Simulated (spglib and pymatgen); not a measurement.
A powder of Ba₂RuO₄ is tetragonal.

Simulated powder pattern, Fe Kα, λ = 1.93735 Å (kinematic, ideal powder, no thermal factors, no anomalous dispersion; the 18 strongest lines at most, above 1 %, up to 2θ = 90°):

```
2θ (°)  I/Imax (%)
------  ----------
16.54          7.6
33.44          4.9
37.78          100
39.91           60
51.14           13
51.33          9.3
53.02           13
57.71           28
66.76           16
67.89          3.5
68.37          2.8
70.26          3.3
71.06           34
80.70           14
80.85          5.1
83.99          5.5
86.08          9.4
87.40          3.2
```

### Question
Index the lines and give the lattice centring and cell parameters.

### Answer
Centring I, a = b = 4.0143 Å, c = 13.4663 Å, α = β = γ = 90.00°. Lines: 16.54° (002), 33.44° (004), 37.78° (103), 39.91° (110), 51.14° (006), 51.33° (105), 53.02° (114), 57.71° (200), 66.76° (116), 67.89° (107), 68.37° (204), 70.26° (008), 71.06° (213), 80.70° (206), 80.85° (215), 83.99° (118), 86.08° (220), 87.40° (109). The structure behind the pattern has space group I4/mmm (No. 139); the lines alone need not fix it.

Structure: Materials Project mp-1025237, relaxed with DFT. Worked out with spglib and pymatgen to 0.01 Å.
